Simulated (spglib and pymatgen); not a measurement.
Space group Pm (No. 6); a = 5.404 Å, b = 4.195 Å, c = 10.592 Å, α = γ = 90.00°, β = 97.00°

| atom | site | symmetry | x | y | z |
|---|---|---|---|---|---|
| Gd | 1a | m | 0.4150 | 0.0000 | 0.2108 |
| Gd | 1b | m | 0.7445 | 0.5000 | 0.4546 |
| Gd | 1a | m | 0.2563 | 0.0000 | 0.5477 |
| Dy | 1b | m | 0.8944 | 0.5000 | 0.1188 |
| Dy | 1a | m | 0.1056 | 0.0000 | 0.8798 |
| Dy | 1b | m | 0.5855 | 0.5000 | 0.7890 |
| Ni | 1b | m | 0.3810 | 0.5000 | 0.0217 |
| Ni | 1a | m | 0.6202 | 0.0000 | 0.9743 |
| Ni | 1b | m | 0.2099 | 0.5000 | 0.3567 |
| Ni | 1a | m | 0.7890 | 0.0000 | 0.6458 |
| Ni | 1b | m | 0.0532 | 0.5000 | 0.6936 |
| Ni | 1a | m | 0.9455 | 0.0000 | 0.3071 |

Problem. How many optical modes are there at Γ, of which symmetry, and which show in IR and Raman spectra?

Solution. Point group m, 12 atoms in the primitive cell, 36 modes. Γ = 24A' + 12A''. Acoustic: 2A' + A''. IR active: 22A' + 11A''. Raman active: 22A' + 11A''. Silent: none. (Labels as in phonopy's character tables, standard setting.)

Problem. Can this crystal be polar, piezoelectric or chiral, and how many independent tensor components has it?

Solution. 
* **Point group**: m
* **Centre of inversion**: no
* **Chiral (Sohncke) group**: no
* **Spontaneous polarisation**: allowed, components x, z
* **Dielectric tensor**: 4 independent; non-zero ε11, ε22, ε33, ε13
* **Piezoelectric tensor**: 10 independent; non-zero d11, d12, d13, d15, d24, d26, d31, d32, d33, d35
* **Elastic tensor**: 13 independent; non-zero C11, C12, C13, C15, C22, C23, C25, C33, C35, C44, C46, C55, C66

(Cartesian frame: b along y, a along x; Voigt indices.)

The structure is the DFT-relaxed one (GGA, GGA+U or r2SCAN) of Materials Project entry mp-1224783. By spglib and pymatgen, symprec 0.01 Å.
